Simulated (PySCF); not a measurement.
Gas-phase reaction: 2 SnF3 + SnH2 + 4 H = 3 SnH2F2

Energies from PySCF, thermal terms from the rigid-rotor harmonic-oscillator model, ideal gas at 1 bar. † marks an energy on the PBE0/def2-TZVP geometry and frequencies. MP2 and CCSD(T) freeze the core. Open shells (unrestricted): SnF3 (multiplicity 2), H (multiplicity 2); the rest are closed-shell singlets. Sn: scalar-relativistic def2 core potential, no spin-orbit coupling. SnF3, SnH2, SnH2F2: computed as isolated molecules; such fragments, hydroxides, amides, oligomers or adducts are transient or little studied in the gas. MP2 isn't extrapolated to the basis-set limit; its ΔH°(298 K) is -1073.9 kJ in def2-SVP and -1112.0 kJ in def2-TZVPP. CCSD(T) isn't extrapolated to the basis-set limit; its ΔH°(298 K) is -1114.0 kJ in def2-SVP and -1158.5 kJ in def2-TZVPP. The harmonic model lacks anharmonicity and excited electronic states, which grow with temperature; levels with a mode under 35 cm⁻¹ are left out.

ΔH° and ΔS° at 298 K: BLYP/def2-TZVP† -1053 kJ, -444 J/K; CCSD(T)/def2-SVP† -1114 kJ, -444 J/K; HF/def2-TZVP† -905 kJ, -444 J/K; MP2/def2-SVP† -1074 kJ, -444 J/K; MP2/def2-TZVPP† -1112 kJ, -444 J/K.

Task: With the heat capacities included, give log10 K (1 bar) at 600, 800, 1000, 1600, 1800 K from BLYP/def2-TZVP†, CCSD(T)/def2-SVP†, HF/def2-TZVP†, MP2/def2-SVP†, MP2/def2-TZVPP†.

Result: 
```
T (K)  BLYP/def2-TZVP†  CCSD(T)/def2-SVP†  HF/def2-TZVP†  MP2/def2-SVP†  MP2/def2-TZVPP†
-----  ---------------  -----------------  -------------  -------------  ---------------
600               68.0               73.3           55.2           69.9             73.2
800               44.8               48.8           35.2           46.2             48.7
1000              30.9               34.1           23.2           32.0             34.0
1600               9.9               11.9            5.1           10.6             11.9
1800               6.1                7.8            1.8            6.7              7.8
```
